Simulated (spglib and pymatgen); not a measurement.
**Sc2Ge2O7 in Fd-3m**

Space group Fd-3m, origin choice 1 (No. 227); a = b = c = 9.6238 Å, α = β = γ = 90.00°

```
atom  site  symmetry       x       y       z
----  ----  --------  ------  ------  ------
Sc     16c      .-3m  0.1250  0.1250  0.1250
Ge     16d      .-3m  0.6250  0.6250  0.6250
O       8a      -43m  0.0000  0.0000  0.0000
O      48f      2.mm  0.0000  0.0000  0.2931
```

### Question
Decompose the zone-centre vibrations into irreducible representations and say which are IR or Raman active.

### Answer
Point group m-3m, 22 atoms in the primitive cell, 66 modes. Γ = A1g + Eg + 2T1g + 4T2g + 3A2u + 3Eu + 8T1u + 4T2u. Acoustic: T1u. IR active: 7T1u. Raman active: A1g + Eg + 4T2g. Silent: 2T1g + 3A2u + 3Eu + 4T2u. (Labels as in phonopy's character tables, standard setting.)

Coordinates from mp-757450 of the Materials Project (computed, not measured). Worked out with spglib and pymatgen to 0.01 Å.
